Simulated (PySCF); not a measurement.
SMILES O[SiH2]C[SiH3], GFN2-xTB optimised geometry.

```
12

O      2.41     0.20    -1.31
Si     1.81    -0.57     0.00
C     -0.09    -0.57     0.00
Si    -0.91     1.14     0.00
H      2.13     1.08    -1.54
H      2.37    -1.90    -0.18
H      2.29     0.08     1.23
H     -0.44    -1.12     0.87
H     -0.44    -1.12    -0.87
H     -0.50     1.90    -1.19
H     -0.51     1.90     1.19
H     -2.37     1.01    -0.02
```

Density from B3LYP/def2-TZVP run with PySCF at that geometry.

Minimum of the electron density along straight lines between bonded atoms, close to the bond critical point (lines longer than 1.1 times the sum of covalent radii, or with two minima, are not listed):

```
bond     length / Å  ρ at the minimum / e bohr⁻³  ∇²ρ there / e bohr⁻⁵  position (fraction from the first atom)
-------  ----------  ---------------------------  --------------------  ---------------------------------------
O1–Si2        1.626                        0.143                  0.89                                     0.59
Si2–C3        1.902                        0.116                  0.14                                     0.39
C3–Si4        1.895                        0.116                  0.15                                     0.61
O1–H5         0.953                        0.363                 -2.48                                     0.81
Si2–H6        1.458                        0.129                  0.17                                     0.49
Si2–H7        1.467                        0.127                  0.17                                     0.49
C3–H8         1.089                        0.271                 -0.88                                     0.64
C3–H9         1.091                        0.271                 -0.88                                     0.64
Si4–H10       1.471                        0.123                  0.18                                     0.49
Si4–H11       1.465                        0.125                  0.18                                     0.49
Si4–H12       1.466                        0.125                  0.17                                     0.49
```
